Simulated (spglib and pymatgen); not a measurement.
```cif
data_Bi4O18Si6
_chemical_formula_sum 'Si6 Bi4 O18'
_space_group_name_H-M_alt 'P63/m'
_space_group_IT_number 176
_space_group_name_Hall '-P 6c'
_cell_length_a 6.80629
_cell_length_b 6.80629
_cell_length_c 9.52260
_cell_angle_alpha 90.000
_cell_angle_beta 90.000
_cell_angle_gamma 120.000
loop_
_atom_site_label
_atom_site_type_symbol
_atom_site_symmetry_multiplicity
_atom_site_Wyckoff_symbol
_atom_site_fract_x
_atom_site_fract_y
_atom_site_fract_z
_atom_site_occupancy
Si1 Si 6 h 0.28038 0.06414 0.25000 1
Bi1 Bi 4 f 0.33333 0.66667 0.02816 1
O1 O 6 h 0.19203 0.24732 0.25000 1
O2 O 12 i 0.41580 0.07531 0.10846 1
```

**Question.** List the strongest reflections for Cu Kα radiation (λ = 1.54184 Å).

**Answer.** Simulated powder pattern, Cu Kα, λ = 1.54184 Å (kinematic, ideal powder, no thermal factors, no anomalous dispersion; the 30 strongest lines at most, above 1 %, up to 2θ = 90°):

```tsv
2θ (°)	d (Å)	I/Imax (%)	hkl
15.03	5.894	50	(1 0 -1 0)
18.64	4.761	24	(0002)
24.03	3.704	75	(1 0 -1 2)
26.19	3.403	54	(1 1 -2 0)
30.33	2.947	18	(2 0 -2 0)
32.03	2.795	16	(1 0 -1 3)
32.34	2.769	100	(1 1 -2 2)
35.83	2.506	8.6	(2 0 -2 2)
40.49	2.228	19	(1 2 -3 0)+(2 1 -3 0)
41.83	2.160	9.4	(2 0 -2 3)
44.92	2.018	11	(2 1 -3 2)+(1 2 -3 2)
46.20	1.965	22	(3 0 -3 0)
46.56	1.951	20	(1 1 -2 4)
49.20	1.852	8.8	(2 0 -2 4)
50.02	1.824	16	(1 2 -3 3)+(2 1 -3 3)
50.23	1.816	26	(3 0 -3 2)
50.35	1.812	13	(1 0 -1 5)
53.88	1.702	11	(2 2 -4 0)
56.58	1.627	9.9	(2 1 -3 4)+(1 2 -3 4)
57.52	1.602	16	(2 2 -4 2)
57.63	1.600	10	(2 0 -2 5)
59.81	1.546	12	(3 1 -4 2)+(1 3 -4 2)
61.16	1.515	8.1	(3 0 -3 4)
64.35	1.448	12	(2 1 -3 5)+(1 2 -3 5)
67.68	1.384	8.4	(2 2 -4 4)
71.13	1.326	8.3	(1 0 -1 7)
73.65	1.286	12	(4 1 -5 0)+(1 4 -5 0)
76.75	1.242	14	(1 4 -5 2)+(4 1 -5 2)
83.21	1.161	9.3	(2 1 -3 7)+(1 2 -3 7)
85.88	1.132	8.4	(4 1 -5 4)+(1 4 -5 4)
```

The structure is the DFT-relaxed one (GGA, GGA+U or r2SCAN) of Materials Project entry mp-558672. By spglib and pymatgen, symprec 0.01 Å.
